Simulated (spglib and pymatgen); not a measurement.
# Li2H2SO5 in P2₁

Space group P2₁ (No. 4); a = 5.5559 Å, b = 4.9040 Å, c = 8.2696 Å, α = 90.00°, β = 107.11°, γ = 90.00°

```csv
atom,site,symmetry,x,y,z
Li,2a,1,0.4397,0.0106,0.6051
Li,2a,1,0.6967,0.0010,0.0068
H,2a,1,0.0049,0.3665,0.4404
H,2a,1,0.0303,0.1145,0.6905
S,2a,1,0.2933,0.9974,0.2085
O,2a,1,0.5648,0.3874,0.6216
O,2a,1,0.0871,0.0370,0.5982
O,2a,1,0.3990,0.8761,0.0780
O,2a,1,0.3269,0.2997,0.2097
O,2a,1,0.0236,0.9247,0.1714
```

Problem. Generate every atomic position in the conventional cell.

Solution. 20 atoms, in fractional coordinates:

```csv
atom,x,y,z
Li,0.4397,0.0106,0.6051
Li,0.5603,0.5106,0.3949
Li,0.3033,0.5010,0.9932
Li,0.6967,0.0010,0.0068
H,0.0049,0.3665,0.4404
H,0.9951,0.8665,0.5596
H,0.0303,0.1145,0.6905
H,0.9697,0.6145,0.3095
S,0.2933,0.9974,0.2085
S,0.7067,0.4974,0.7915
O,0.4352,0.8874,0.3784
O,0.5648,0.3874,0.6216
O,0.0871,0.0370,0.5982
O,0.9129,0.5370,0.4018
O,0.3990,0.8761,0.0780
O,0.6010,0.3761,0.9220
O,0.3269,0.2997,0.2097
O,0.6731,0.7997,0.7903
O,0.0236,0.9247,0.1714
O,0.9764,0.4247,0.8286
```

Structure: Materials Project mp-23849, relaxed with DFT. Analysis: spglib and pymatgen, 0.01 Å.
